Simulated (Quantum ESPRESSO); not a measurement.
Field gradients of BaO from PBE PAW (JTH datasets; density from pw.x of a modified build of Quantum ESPRESSO, gradients reconstructed from it by a script), 22.5 Ha, k-mesh 7×7×4 through Γ:

```
BaO
1.0
    3.81863     0.00000     0.00000
   -1.90932     3.30703     0.00000
    0.00000     0.00000     6.65420
Ba O
2 2
Direct
  0.33333   0.66667   0.25000
  0.66667   0.33333   0.75000
  0.00000   0.00000   0.50000
  0.00000   0.00000   0.00000
```
Geometry: a computed entry of the Materials Project; it was not checked against measured cells. It is BaO in P6₃/mmc; whether this form has been observed was not checked. Stability against distortions was not tested.

Vzz is the sum of three terms, each taken along its main axis: the smooth valence density, the ions (nucleus and frozen core) with the augmentation charges of all other spheres, and the all-electron minus smooth density in the atom's own sphere. The split hangs on the datasets.  Cores are frozen. Ba had no test against all-electron runs. Spin–orbit coupling is left out, a limit on Ba.

| site | smooth valence density | ions and other spheres | own sphere | Vzz (a.u.) |
|---|---|---|---|---|
| Ba (atoms 1, 2) | -0.012 | -0.003 | [?] | [?] |

Q: What belongs in the gaps?

A: 
- Ba (atoms 1, 2), own sphere: -1.190
- Ba (atoms 1, 2), Vzz (a.u.): -1.206
